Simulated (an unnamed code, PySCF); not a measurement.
Potential energy curve for GaH, singlet.

Levels: RKS-CAM-B3LYP = restricted CAM-B3LYP/def2-TZVP run with the unnamed code; UHF/6-31G* = PySCF with unrestricted Hartree-Fock/6-31G*, spherical d; CASSCF(4,5)/def2-TZVP (unnamed code).

Total energies in hartree (comparable only within one method and basis):

```json
[
 {"R / Å": "1.25", "RKS-CAM-B3LYP": "-1925.47367", "UHF/6-31G*": "-1923.45055", "CASSCF(4,5)": "-1923.77558"},
 {"R / Å": "1.33", "RKS-CAM-B3LYP": "-1925.49916", "UHF/6-31G*": "-1923.47762", "CASSCF(4,5)": "-1923.80273"},
 {"R / Å": "1.43", "RKS-CAM-B3LYP": "-1925.51890", "UHF/6-31G*": "-1923.49879", "CASSCF(4,5)": "-1923.82413"},
 {"R / Å": "1.52", "RKS-CAM-B3LYP": "-1925.52858", "UHF/6-31G*": "-1923.50939", "CASSCF(4,5)": "-1923.83504"},
 {"R / Å": "1.59", "RKS-CAM-B3LYP": "-1925.53235", "UHF/6-31G*": "-1923.51370", "CASSCF(4,5)": "-1923.83964"},
 {"R / Å": "1.62", "RKS-CAM-B3LYP": "-1925.53318", "UHF/6-31G*": "-1923.51471", "CASSCF(4,5)": "-1923.84080"},
 {"R / Å": "1.68", "RKS-CAM-B3LYP": "-1925.53370", "UHF/6-31G*": "-1923.51550", "CASSCF(4,5)": "-1923.84196"},
 {"R / Å": "1.74", "RKS-CAM-B3LYP": "-1925.53298", "UHF/6-31G*": "-1923.51494", "CASSCF(4,5)": "-1923.84184"},
 {"R / Å": "1.80", "RKS-CAM-B3LYP": "-1925.53128", "UHF/6-31G*": "-1923.51331", "CASSCF(4,5)": "-1923.84073"},
 {"R / Å": "1.82", "RKS-CAM-B3LYP": "-1925.53053", "UHF/6-31G*": "-1923.51258", "CASSCF(4,5)": "-1923.84018"},
 {"R / Å": "1.93", "RKS-CAM-B3LYP": "-1925.52523", "UHF/6-31G*": "-1923.50715", "CASSCF(4,5)": "-1923.83593"},
 {"R / Å": "2.06", "RKS-CAM-B3LYP": "-1925.51716", "UHF/6-31G*": "-1923.49865", "CASSCF(4,5)": "-1923.82913"},
 {"R / Å": "2.30", "RKS-CAM-B3LYP": "-1925.49995", "UHF/6-31G*": "-1923.48009", "CASSCF(4,5)": "-1923.81443"},
 {"R / Å": "2.54", "RKS-CAM-B3LYP": "-1925.48225", "UHF/6-31G*": "-1923.46463", "CASSCF(4,5)": "-1923.79957"},
 {"R / Å": "2.73", "RKS-CAM-B3LYP": "-1925.46886", "UHF/6-31G*": "-1923.45696", "CASSCF(4,5)": "-1923.78872"},
 {"R / Å": "2.98", "RKS-CAM-B3LYP": "-1925.45257", "UHF/6-31G*": "-1923.45059", "CASSCF(4,5)": "-1923.77623"},
 {"R / Å": "3.40", "RKS-CAM-B3LYP": "-1925.42901", "UHF/6-31G*": "-1923.44527", "CASSCF(4,5)": "-1923.76043"},
 {"R / Å": "3.70", "RKS-CAM-B3LYP": "-1925.41501", "UHF/6-31G*": "-1923.44357", "CASSCF(4,5)": "-1923.75311"},
 {"R / Å": "4.12", "RKS-CAM-B3LYP": "-1925.39890", "UHF/6-31G*": "-1923.44249", "CASSCF(4,5)": "-1923.74730"},
 {"R / Å": "4.55", "RKS-CAM-B3LYP": "-1925.38590", "UHF/6-31G*": "-1923.44205", "CASSCF(4,5)": "—"},
 {"R / Å": "4.94", "RKS-CAM-B3LYP": "-1925.37655", "UHF/6-31G*": "-1923.44188", "CASSCF(4,5)": "—"},
 {"R / Å": "5.93", "RKS-CAM-B3LYP": "-1925.36053", "UHF/6-31G*": "-1923.44174", "CASSCF(4,5)": "—"},
 {"R / Å": "6.71", "RKS-CAM-B3LYP": "-1925.35318", "UHF/6-31G*": "-1923.44172", "CASSCF(4,5)": "—"}
]
```

Dashes: no converged value, or the column stops at the first point that the program doubted or that broke a chosen test of continuity, which isn't proof of a fault.

The restricted form behind RKS-CAM-B3LYP keeps the bonding electrons paired and can't separate into open-shell fragments. The unrestricted determinant behind UHF/6-31G* is spin-contaminated at 1.25 to 1.43, 2.54 to 6.71 Å (<S²> up to 1.0, against 0.00 for a pure singlet).
